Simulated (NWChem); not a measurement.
System meant: CH6O2Si2; SMILES [SiH2]1OC(O1)[SiH3]

The following NWChem deck was run.

```
start job
memory heap 200 mb stack 900 mb global 1100 mb
geometry units angstroms noautoz
  Si    -0.204189     1.972102     0.000000
  C      0.690547     0.276865     0.000000
  O      0.271763    -0.534089    -1.108198
  Si    -0.307757    -1.672335     0.000000
  O      0.271763    -0.534089     1.108198
  H     -1.673127     1.708117     0.000000
  H      0.179379     2.744443     1.218957
  H      0.179379     2.744443    -1.218957
  H      1.794181     0.374374     0.000000
  H      0.392803    -2.986191     0.000000
  H     -1.781004    -1.879905     0.000000
end
basis spherical
  * library def2-svp
end
dft
  xc xpbe96 cpbe96
  iterations 4
  mulliken
end
task dft energy
```

End of the output:

```
    Atom       Charge   Shell Charges
 -----------   ------   -------------------------------------------------------
    1 Si  14    13.61   2.00  1.93  0.69  0.35  5.81  1.35  1.22  0.24
    2 C    6     6.01   1.96  0.63  0.33  1.81  1.10  0.18
    3 O    8     8.27   1.97  0.94  0.63  2.72  2.00  0.02
    4 Si  14    13.44   2.00  1.93  0.66  0.33  5.81  1.22  0.89  0.60
    5 O    8     8.27   1.97  0.94  0.63  2.72  2.00  0.02
    6 H    1     1.08   0.63  0.42  0.02
    7 H    1     1.08   0.63  0.42  0.02
    8 H    1     1.08   0.63  0.42  0.02
    9 H    1     0.98   0.65  0.26  0.07
   10 H    1     1.10   0.64  0.43  0.03
   11 H    1     1.10   0.64  0.42  0.03

 center of mass
 --------------
 x =   0.01744446 y =   0.04769688 z =   0.00000000

 moments of inertia (a.u.)
 ------------------
         964.685124743927          -0.000000000000           0.000000000000
          -0.000000000000         227.195046673877           0.000000000000
           0.000000000000           0.000000000000         889.898447846529

     Multipole analysis of the density
     ---------------------------------

     L   x y z        total         alpha         beta         nuclear
     -   - - -        -----         -----         ----         -------
     0   0 0 0     -0.000000    -28.000000    -28.000000     56.000000

     1   1 0 0     -0.065648     -0.032824     -0.032824      0.000000
     1   0 1 0      0.314916      0.157458      0.157458     -0.000000
     1   0 0 1     -0.000000     -0.000000     -0.000000      0.000000

     2   2 0 0    -32.920252    -43.856075    -43.856075     54.791898
     2   1 1 0     -1.243125      0.036757      0.036757     -1.316639
     2   1 0 1      0.000000      0.000000      0.000000      0.000000
     2   0 2 0    -30.810901   -246.122517   -246.122517    461.434132
     2   0 1 1      0.000000      0.000000      0.000000      0.000000
     2   0 0 2    -36.791233    -58.786777    -58.786777     80.782322

 ------------------------------------------------------------------------
 dft energy failed                                                                                  0
 ------------------------------------------------------------------------
 ------------------------------------------------------------------------
  current input line :
    24: task dft energy
 ------------------------------------------------------------------------
 ------------------------------------------------------------------------
 This type of error is most commonly associated with calculations not reaching convergence criteria
 ------------------------------------------------------------------------
 For more information see the NWChem manual at https://nwchemgit.github.io

0:dft energy failed:Received an Error in Communication
```

**Question.** Find the fault in this run and fix the input.

**Answer.** The run did not converge; its last values are not results. Cause: the SCF was allowed too few iterations. This input runs:
```
start job
memory heap 200 mb stack 900 mb global 1100 mb
geometry units angstroms noautoz
  Si    -0.204189     1.972102     0.000000
  C      0.690547     0.276865     0.000000
  O      0.271763    -0.534089    -1.108198
  Si    -0.307757    -1.672335     0.000000
  O      0.271763    -0.534089     1.108198
  H     -1.673127     1.708117     0.000000
  H      0.179379     2.744443     1.218957
  H      0.179379     2.744443    -1.218957
  H      1.794181     0.374374     0.000000
  H      0.392803    -2.986191     0.000000
  H     -1.781004    -1.879905     0.000000
end
basis spherical
  * library def2-svp
end
dft
  xc xpbe96 cpbe96
  iterations 150
  mulliken
end
task dft energy
```
It converges to -770.31319 Ha (PBE/def2-SVP).
